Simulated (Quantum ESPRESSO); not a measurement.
Input and output of a self-consistent single point for BN (P1, 8 atoms in the cell) (Quantum ESPRESSO).

Method of the run: RPBE, SSSP 1.1.2 precision (PBE) pseudopotentials (plane waves; Quantum ESPRESSO).

```xyz
8
Lattice="2.6369 0.0000 0.0000 -1.3184 2.2836 0.0000 0.0000 0.0000 8.6324" Properties=species:S:1:pos:R:3 pbc="T T T"
B     -0.0018     0.0139    -0.0069
B     -0.0315    -0.0201     4.3137
B      1.3293     0.7455     6.4654
B      0.0287     1.5071     2.1608
N      0.0171     0.0103     6.9956
N     -0.0149     0.0178     2.7079
N      1.3126     0.7498     4.8696
N     -0.0026     1.5431     0.5602
```

Reference input (self-consistent single point, DFT, LDA (PZ), plane waves, GBRV 1.5 ultrasoft (LDA) pseudopotentials): ecutwfc = 40 Ry; ecutrho = 200 Ry; occupations = smearing; smearing = methfessel-paxton; degauss = 0.0073499 Ry; potentials = {B: b_lda_v1.4.uspp.F.UPF, N: n_lda_v1.2.uspp.F.UPF}; K_POINTS = automatic 11 11 3 0 0 0; conv_thr = 1e-08 Ry; mixing_beta = 0.3. This run's input differs from it in these lines:

```diff
@@ -13,4 +13,4 @@
   ntyp = 2
-  ecutwfc = 40
-  ecutrho = 200
+  ecutwfc = 75
+  ecutrho = 600
   occupations = 'smearing'
@@ -18,2 +18,3 @@
   degauss = 0.0073499
+  input_dft = 'rpbe'
 /
@@ -24,4 +25,4 @@
 ATOMIC_SPECIES
-B     10.8100  b_lda_v1.4.uspp.F.UPF
-N     14.0070  n_lda_v1.2.uspp.F.UPF
+B     10.8100  B_pbe_v1.01.uspp.F.UPF
+N     14.0070  N.oncvpsp.upf
 ATOMIC_POSITIONS {crystal}
```

Log, with long lists cut:

```
     Self-consistent Calculation

     iteration #  1     ecut=    75.00 Ry     beta= 0.30

---- Real-time Memory Report at c_bands before calling an iterative solver
           286 MiB given to the printing process from OS
           260 MiB allocation reported by mallinfo(arena+hblkhd)
------------------

     total energy              =    -109.70167669 Ry
     estimated scf accuracy    <       0.83274828 Ry

     iteration #  2     ecut=    75.00 Ry     beta= 0.30

---- Real-time Memory Report at c_bands before calling an iterative solver
           351 MiB given to the printing process from OS
   [... lines left out ...]

---- Real-time Memory Report at c_bands before calling an iterative solver
           364 MiB given to the printing process from OS
           282 MiB allocation reported by mallinfo(arena+hblkhd)
------------------

     total energy              =    -109.75571660 Ry
     estimated scf accuracy    <       0.00000001 Ry

     iteration # 11     ecut=    75.00 Ry     beta= 0.30

---- Real-time Memory Report at c_bands before calling an iterative solver
           365 MiB given to the printing process from OS
           282 MiB allocation reported by mallinfo(arena+hblkhd)
------------------
     End of self-consistent calculation

     the Fermi energy is    13.2863 ev

!    total energy              =    -109.75571661 Ry
     estimated scf accuracy    <          4.5E-09 Ry
     smearing contrib. (-TS)   =       0.00000000 Ry
     internal energy E=F+TS    =    -109.75571661 Ry

     convergence has been achieved in  11 iterations

     Forces acting on atoms (cartesian axes, Ry/au):

     atom    1 type  1   force =     0.00268984    0.00206263    0.01020385
     atom    2 type  1   force =     0.01739069    0.01131661    0.00808185
     atom    3 type  1   force =     0.00044420    0.01568858    0.00238151
     atom    4 type  1   force =    -0.02745833    0.02436750    0.00904521
     atom    5 type  2   force =    -0.00813922   -0.01424036    0.03164870
   [... lines left out ...]

     Total force =     0.083384     Total SCF correction =     0.000042

          total   stress  (Ry/bohr**3)                   (kbar)     P=     -250.84
  -0.00172865  -0.00001003  -0.00001187         -254.29       -1.48       -1.75
  -0.00001003  -0.00178471   0.00002443           -1.48     -262.54        3.59
  -0.00001187   0.00002443  -0.00160213           -1.75        3.59     -235.68

   JOB DONE.
```

The run converged in 11 iterations. Against the reference run the pressure goes from -38.14 to -25.08 GPa, the largest force moves little (0.973 to 0.980 eV/Å) and the gap on the mesh goes from 5.018 to 5.273 eV.

The starting cell was generated: these elements placed on a structure prototype, without a prior relaxation; it need not be a known phase or ordering of this composition. Its atoms were displaced at random from the sites of space group no. 186. With a pressure of about -25 GPa the cell is away from its equilibrium volume at this level.

Cost on one core of a shared machine: roughly 5 min.
